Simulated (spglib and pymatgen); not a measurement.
```cif
data_Al12Ge16La8
_chemical_formula_sum 'La8 Al12 Ge16'
_space_group_name_H-M_alt 'Cmce'
_space_group_IT_number 64
_space_group_name_Hall '-C 2ac 2'
_cell_length_a 6.07747
_cell_length_b 15.24415
_cell_length_c 8.07113
_cell_angle_alpha 90.000
_cell_angle_beta 90.000
_cell_angle_gamma 90.000
loop_
_atom_site_label
_atom_site_type_symbol
_atom_site_symmetry_multiplicity
_atom_site_Wyckoff_symbol
_atom_site_fract_x
_atom_site_fract_y
_atom_site_fract_z
_atom_site_occupancy
La1 La 8 f 0.00000 0.11460 0.41823 1
Al1 Al 8 e 0.25000 0.28430 0.25000 1
Al2 Al 4 a 0.00000 0.00000 0.00000 1
Ge1 Ge 8 e 0.25000 0.45064 0.25000 1
Ge2 Ge 8 f 0.00000 0.18710 0.05399 1
```

Decompose the zone-centre vibrations into irreducible representations and say which are IR or Raman active.

Point group mmm, 18 atoms in the primitive cell, 54 modes. Γ = 6Ag + 6B1g + 4B2g + 8B3g + 5Au + 10B1u + 8B2u + 7B3u. Acoustic: B1u + B2u + B3u. IR active: 9B1u + 7B2u + 6B3u. Raman active: 6Ag + 6B1g + 4B2g + 8B3g. Silent: 5Au. (Labels as in phonopy's character tables, standard setting.)

The structure is the DFT-relaxed one (GGA, GGA+U or r2SCAN) of Materials Project entry mp-669456. By spglib and pymatgen, symprec 0.01 Å.
